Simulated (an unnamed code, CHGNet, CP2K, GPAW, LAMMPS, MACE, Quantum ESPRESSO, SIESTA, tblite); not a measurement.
# Running glassy 67P2O5-33MgO (mol %) (80 atoms) with SIESTA, part 2 of 2

How do the settings of SIESTA change the result for glassy 67P2O5-33MgO (mol %) (80 atoms)? A plane-wave run serves as the yardstick.

Program: SIESTA 5.4.2; the method stands at each step. Banners, paths, timers and routine set-up lines are dropped from the logs unmarked, and long logs keep their key lines alone; longer cuts are marked. The potentials were converted by us to PSML.

So far. Step 2 (PBE, DZP, shift 0.01 Ry, mesh 500 Ry): Forces lie 24 % from the reference's.

**3. RPBE, PBE potentials, DZP, shift 0.01 Ry, mesh 500 Ry**

Method: Kohn-Sham DFT, RPBE, PseudoDojo 0.4.1 norm-conserving pseudopotentials (converted to PSML), numerical atomic orbitals (DZP), diagonalisation.

input.fdf

```
SystemLabel cell
NumberOfAtoms 80
NumberOfSpecies 3
%block ChemicalSpeciesLabel
  1 15 P
  2 12 Mg
  3 8 O
%endblock ChemicalSpeciesLabel
LatticeConstant 1.0 Ang
%block LatticeVectors
  10.51380 0.00000 0.00000
  0.00000 10.51380 0.00000
  0.00000 0.00000 10.51380
%endblock LatticeVectors
PAO.BasisSize DZP
PAO.EnergyShift 0.01 Ry
XC.Functional GGA
XC.Authors RPBE
MeshCutoff 500 Ry
%block kgrid_Monkhorst_Pack
  1 0 0 0.0
  0 1 0 0.0
  0 0 1 0.0
%endblock kgrid_Monkhorst_Pack
SolutionMethod diagon
OccupationFunction FD
ElectronicTemperature 580 K
SCF.Mixer.Method Pulay
SCF.Mixer.Weight 0.15
SCF.Mixer.History 8
SCF.Mix Hamiltonian
MaxSCFIterations 300
SCF.DM.Tolerance 1e-04
SCF.H.Tolerance 1.0e-3 eV
WriteForces T
Write.HirshfeldPop T
Write.VoronoiPop T
Write.DM F
Write.H F
XML.Write F
AtomicCoordinatesFormat Fractional
%block AtomicCoordinatesAndAtomicSpecies
[... 80 atom lines left out: the same atoms as in the first run ...]
%endblock AtomicCoordinatesAndAtomicSpecies
```

Launch:

```bash
$ OMP_NUM_THREADS=1 mpirun -np 2 siesta < input.fdf > output.txt
```

Log:

```text
Version         : 5.4.2
reinit: System Name:
reinit: System Label: cell
initatom: Reading input for the pseudopotentials and atomic orbitals ----------
Species number:   1 Atomic number:   15 Label: P
Species number:   2 Atomic number:   12 Label: Mg
Species number:   3 Atomic number:    8 Label: O
Ground state valence configuration (from tables):   3s02  3p03  3d00  4f00
[... lines left out ...]
SCF Convergence by DM+H criterion
[... lines left out ...]
SCF cycle converged after 14 iterations
[... lines left out ...]
   Max    6.433572
[... lines left out ...]
   Max    6.433572    constrained
Stress tensor Voigt[x,y,z,yz,xz,xy] (kbar):      -60.04      -44.55      -61.69        5.60       -1.39        0.54
[... lines left out ...]
siesta: FreeEng =    -36619.741051
[... lines left out ...]
siesta:         Fermi =      -2.993167
[... lines left out ...]
siesta:          55.42637917        106.09395558  kBar
[... lines left out ...]
    (Free)E + p_basis*V_orbitals       =      -36595.454789 eV
    (Free)Eharris+ p_basis*V_orbitals  =      -36595.454790 eV
Hirshfeld Atomic Populations:
Atom #   charge [q] valence [e]  Species
     1     0.513318    4.486682  P
     2     0.440979    4.559021  P
     3     0.482342    4.517658  P
[...]
21     0.575044    9.424956  Mg
    22     0.527966    9.472034  Mg
    23     0.607315    9.392685  Mg
[...]
26    -0.247500    6.247500  O
    27    -0.281158    6.281158  O
    28    -0.292026    6.292026  O
[...]
--------------------
 Total     0.000010
Voronoi Atomic Populations:
Atom #   charge [q] valence [e]  Species
[...]
19     0.442395    4.557605  P
    20     0.531023    4.468977  P
[...]
24     0.637158    9.362842  Mg
    25     0.529400    9.470600  Mg
[...]
79    -0.511782    6.511782  O
    80    -0.387965    6.387965  O
--------------------
 Total     0.000011
```

Numbers from this run, and their distance from the reference:

- r.m.s. force component: 1.66 eV/Å
- r.m.s. difference of force components: 349.1 meV/Å
- longest difference of force vectors: 1303 meV/Å
- force difference over r.m.s. force: 23.51 %
- slope of forces against the reference's: 1.097
- correlation of force components: 0.9815
- gap (highest filled to lowest empty level): 0.6707 eV
- gap difference: -0.4806 eV
- pressure: 5.543 GPa
- pressure difference: 3.859 GPa

Against the first run (24 %), the force difference from the reference is 24 %; the model has changed, so this is no error of the program alone.

**4. Another try, on a changed input**

input.fdf, as its differences from that of step 3:

```diff
@@ -17,4 +17,4 @@
 XC.Functional GGA
-XC.Authors RPBE
-MeshCutoff 500 Ry
+XC.Authors PBE
+MeshCutoff 500
 %block kgrid_Monkhorst_Pack
@@ -31,3 +31,3 @@
 SCF.Mix Hamiltonian
-MaxSCFIterations 300
+MaxSCFIterations 60
 SCF.DM.Tolerance 1e-04
```

Log:

```text
Version         : 5.4.2
reinit: System Name:
reinit: System Label: cell
initatom: Reading input for the pseudopotentials and atomic orbitals ----------
Species number:   1 Atomic number:   15 Label: P
Species number:   2 Atomic number:   12 Label: Mg
Species number:   3 Atomic number:    8 Label: O
Ground state valence configuration (from tables):   3s02  3p03  3d00  4f00
Ground state valence configuration (from tables):   3s02  3p00  3d00  4f00
Ground state valence configuration (from tables):   2s02  2p04  3d00  4f00
---- Processing specs for species: P
GGA--PBE XC_GGA_X_PBE--XC_GGA_C_PBE pb
---- Processing specs for species: Mg
GGA--PBE XC_GGA_X_PBE--XC_GGA_C_PBE pb
Semicore shell(s) with  8 electrons included in the valence for Mg
---- Processing specs for species: O
GGA--PBE XC_GGA_X_PBE--XC_GGA_C_PBE pb
Semicore shell(s): 2s 2p
Fallback to non-perturbative polarization scheme for Mg
Please see the manual if this is not desired in principle
P pseudopotential only contains V_ls up to l=2 -- lmxkb reset.
Mg pseudopotential only contains V_ls up to l=1 -- lmxkb reset.
O pseudopotential only contains V_ls up to l=2 -- lmxkb reset.
Using PAO.SplitTailNorm
%block ChemicalSpeciesLabel
    1   15 P                       # Species index, atomic number, species label
    2   12 Mg                      # Species index, atomic number, species label
    3    8 O                       # Species index, atomic number, species label
%endblock ChemicalSpeciesLabel
%block PAO.Basis                 # Define Basis set
P                     2                    # Species label, number of l-shells
 n=3   0   2                         # n, l, Nzeta
   4.859      3.414
   1.000      1.000
 n=3   1   2 P   1                   # n, l, Nzeta, Polarization, NzetaPol
   6.081      4.321
[...]
Mg                    4                    # Species label, number of l-shells
 n=2   0   1                         # n, l, Nzeta
   2.332
   1.000
 n=3   0   2                         # n, l, Nzeta
[...]
n=2   1   1                         # n, l, Nzeta
   2.593
   1.000
 n=3   1   1                         # n, l, Nzeta
   7.124
   1.000
O                     2                    # Species label, number of l-shells
 n=2   0   2                         # n, l, Nzeta
[...]
n=2   1   2 P   1                   # n, l, Nzeta, Polarization, NzetaPol
   4.300      2.782
   1.000      1.000
%endblock PAO.Basis
coor:   Atomic-coordinates input format  =     Fractional
siesta: System type = bulk
initatomlists: Number of atoms, orbitals, and projectors:     80  1020  1115
siesta: ******************** Simulation parameters ****************************
*************************************************************
ERROR
FDF module: fdf_physical:  no unit specified for MeshCutoff
     File: fdf.F90
     Line:  2144
*************************************************************
Note: The following floating-point exceptions are signalling: IEEE_INVALID_FLAG IEEE_OVERFLOW_FLAG
STOP Stopping Program
```

The job ended.

The program stopped at the start. The fault in the input: a unit left out (MeshCutoff 500 Ry written as MeshCutoff 500).

**5. Side by side**

Differences are against the plane-wave reference, forces as r.m.s. over components; share is that over the reference's r.m.s. force, slope the least-squares factor from reference forces to these. Total energies of different programs have different zeros and aren't compared.

```csv
run,"Δ force, r.m.s. (meV/Å)",share (%),slope,Δ pressure (GPa),Δ gap (eV)
reference,-,-,-,-,-
"SIESTA PBE, DZP, shift 0.01 Ry, mesh 500 Ry",353,23.8,1.089,2.21,-0.504
"SIESTA RPBE, PBE potentials, DZP, shift 0.01 Ry, mesh 500 Ry",349,23.5,1.097,3.86,-0.481
```

**6. Summary of results**

```json
{"nearest in forces": "a tie at 24 % of 2 runs: SIESTA PBE, DZP, shift 0.01 Ry, mesh 500 Ry; SIESTA RPBE, PBE potentials, DZP, shift 0.01 Ry, mesh 500 Ry"}
```

In words: The PBE run in local orbitals differs by 24 % (SIESTA PBE, DZP, shift 0.01 Ry, mesh 500 Ry); basis, grid and potentials can all enter. Rows with another functional or a dispersion term differ by 24 % (SIESTA RPBE, PBE potentials, DZP, shift 0.01 Ry, mesh 500 Ry), which mixes the change of model with differences of basis and potentials, some of them made for another functional. At the same functional, the gap of SIESTA PBE, DZP, shift 0.01 Ry, mesh 500 Ry lies 0.50 eV below the reference's 1.15 eV. In pressure, SIESTA PBE, DZP, shift 0.01 Ry, mesh 500 Ry misses by +2.2 GPa, at the same functional. The quench rate of 25 K/ps is many orders above laboratory rates, so the cell is likely richer in defects and strain than a real sample. The network of bonds at the start is that of the classical potential that made the cell, and needn't be the one that DFT or experiment would give. The electronic-structure runs sample only Γ, in a cell whose shortest periodic width is 11 Å.

[Also dropped from logs without a mark: logging warnings of Python, and SIESTA's first energy breakdown and zero terms.]

[Logs are printed without paths, hosts, clocks, repeated set-up lines and the standing remarks that a program may print on its own settings, such as how far it seeks lower states.]

[Hosts, paths, dates, database ids (printed as entryN), source tags and the programs' standing remarks are cut or masked in the printed files.]

[This study's Quantum ESPRESSO runs used version 7.5.]
